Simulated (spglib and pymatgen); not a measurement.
```cif
data_Al2N6Si2Sr2
_chemical_formula_sum 'Sr2 Al2 Si2 N6'
_space_group_name_H-M_alt 'P21'
_space_group_IT_number 4
_space_group_name_Hall 'P 2yb'
_cell_length_a 5.74822
_cell_length_b 5.19755
_cell_length_c 5.75487
_cell_angle_alpha 90.000
_cell_angle_beta 119.410
_cell_angle_gamma 90.000
loop_
_atom_site_label
_atom_site_type_symbol
_atom_site_symmetry_multiplicity
_atom_site_Wyckoff_symbol
_atom_site_fract_x
_atom_site_fract_y
_atom_site_fract_z
_atom_site_occupancy
Sr1 Sr 2 a 0.31282 0.49108 0.31139 1
Al1 Al 2 a 0.02534 0.47266 0.67368 1
Si1 Si 2 a 0.66958 0.47755 0.02713 1
N1 N 2 a 0.21905 0.98986 0.20173 1
N2 N 2 a 0.11839 0.12404 0.66522 1
N3 N 2 a 0.63939 0.14660 0.10299 1
```

Question: Compute the powder pattern for Cu Kα radiation (λ = 1.54184 Å).

Answer: Simulated powder pattern, Cu Kα, λ = 1.54184 Å (kinematic, ideal powder, no thermal factors, no anomalous dispersion; the 30 strongest lines at most, above 1 %, up to 2θ = 90°):

```
2θ (°)  I/Imax (%)       hkl
------  ----------  --------
17.86           31  (-1 0 1)
24.67           56     (011)
24.69           42     (110)
30.82           49     (101)
31.08           29  (-1 0 2)
31.12           29  (-2 0 1)
34.51          100     (020)
35.43           95     (111)
35.67           93  (-1 1 2)
35.70           98  (-2 1 1)
35.82           17     (002)
35.87           17     (200)
36.18           47  (-2 0 2)
39.12           36  (-1 2 1)
39.93           19     (012)
39.97           18     (210)
46.94           30     (121)
50.86           20  (-2 2 2)
54.95           19     (003)
55.02           19     (300)
55.51           20  (-3 0 3)
62.43           29     (131)
62.59           21  (-1 3 2)
62.61           22  (-2 3 1)
66.53           19     (023)
66.59           20     (320)
66.97           22     (212)
67.03           29  (-3 2 3)
67.56           18  (-2 1 4)
67.64           18  (-4 1 2)
```

Structure: Materials Project mp-1218396, relaxed with DFT. Analysis: spglib and pymatgen, 0.01 Å.
